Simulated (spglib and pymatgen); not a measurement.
# V₃Sn in P6₃/mmc

Space group P6₃/mmc (No. 194); a = b = 5.601 Å, c = 4.490 Å, α = β = 90.00°, γ = 120.00°

```
atom  site  symmetry       x       y       z
----  ----  --------  ------  ------  ------
V       6h       mm2  0.2994  0.1497  0.2500
Sn      2c      -6m2  0.3333  0.6667  0.2500
```

The cell is strained by +3 % along [010]; perpendicular directions and fractional coordinates are kept.

Question: Which space group has the crystal after this change?

Answer: Orthorhombic, point group mmm (order 8, from 24), Pearson symbol oS16. (No energy is implied.) Sites in one of the equivalent settings:

Space group Cmcm (No. 63); a = 5.769 Å, b = 9.701 Å, c = 4.490 Å, α = 90.00°, β = 90.00°, γ = 90.00°

| atom | site | symmetry | x | y | z |
|---|---|---|---|---|---|
| V | 8g | ..m | 0.2754 | 0.4251 | 0.2500 |
| V | 4c | m2m | 0.0000 | 0.1497 | 0.2500 |
| Sn | 4c | m2m | 0.0000 | 0.6667 | 0.2500 |

Coordinates from mp-22211 of the Materials Project (computed, not measured). By spglib and pymatgen, symprec 0.01 Å.
